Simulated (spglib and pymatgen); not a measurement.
CeP structure problem

CeP: cubic, a = 5.9248 Å, b = 5.9248 Å, c = 5.9248 Å, α = 90.00°, β = 90.00°, γ = 90.00°.

Task: Give the spacings of the planes (3 3 -1) and (-1 2 3) and the angle between them.

Result: d(3 3 -1) = 1.359 Å, d(-1 2 3) = 1.583 Å, angle between normals 90.0°; both lie in the zone [11 -8 9].

Task: Compute d for (122) and (232) and their interplanar angle.

Result: d(122) = 1.975 Å, d(232) = 1.437 Å, angle between normals 14.0°; both lie in the zone [-2 2 -1].

Task: Compute d for (010) and (-1 -2 3) and their interplanar angle.

Result: d(010) = 5.925 Å, d(-1 -2 3) = 1.583 Å, angle between normals 122.3°; both lie in the zone [301].

The structure is the DFT-relaxed one (GGA, GGA+U or r2SCAN) of Materials Project entry mp-2154. By spglib and pymatgen, symprec 0.01 Å.
